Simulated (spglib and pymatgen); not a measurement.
```yaml
crystal:
  lattice:
    - [4.03026, 0.00000, 0.00000]
    - [-2.01513, 3.49031, 0.00000]
    - [0.00000, 0.00000, 20.09519]
  atoms:
    - { symbol: Pr, position: [0.00000, 0.00000, 0.50000] }
    - { symbol: Pr, position: [0.00000, 0.00000, 0.00000] }
    - { symbol: Zn, position: [0.33333, 0.66667, 0.75000] }
    - { symbol: Zn, position: [0.66667, 0.33333, 0.25000] }
    - { symbol: Zn, position: [0.66667, 0.33333, 0.63078] }
    - { symbol: Zn, position: [0.33333, 0.66667, 0.36922] }
    - { symbol: Zn, position: [0.33333, 0.66667, 0.13078] }
    - { symbol: Zn, position: [0.66667, 0.33333, 0.86922] }
    - { symbol: P, position: [0.66667, 0.33333, 0.75000] }
    - { symbol: P, position: [0.33333, 0.66667, 0.25000] }
    - { symbol: P, position: [0.66667, 0.33333, 0.08921] }
    - { symbol: P, position: [0.33333, 0.66667, 0.91079] }
    - { symbol: P, position: [0.33333, 0.66667, 0.58921] }
    - { symbol: P, position: [0.66667, 0.33333, 0.41079] }
```

**Question.** Give the reciprocal lattice vectors (with 2π) and the volume of the Brillouin zone.

**Answer.** rows in 1/Å:
```
1.5590  0.9001  0.0000
0.0000  1.8002  0.0000
0.0000  0.0000  0.3127
```

Zone volume 0.8775 Å⁻³.

**Question.** How many irreducible k-points remain of a Γ-centred 13×13×3 mesh, with time reversal?

**Answer.** 42 of 507.

Structure: Materials Project mp-10333, relaxed with DFT. By spglib and pymatgen, symprec 0.01 Å.
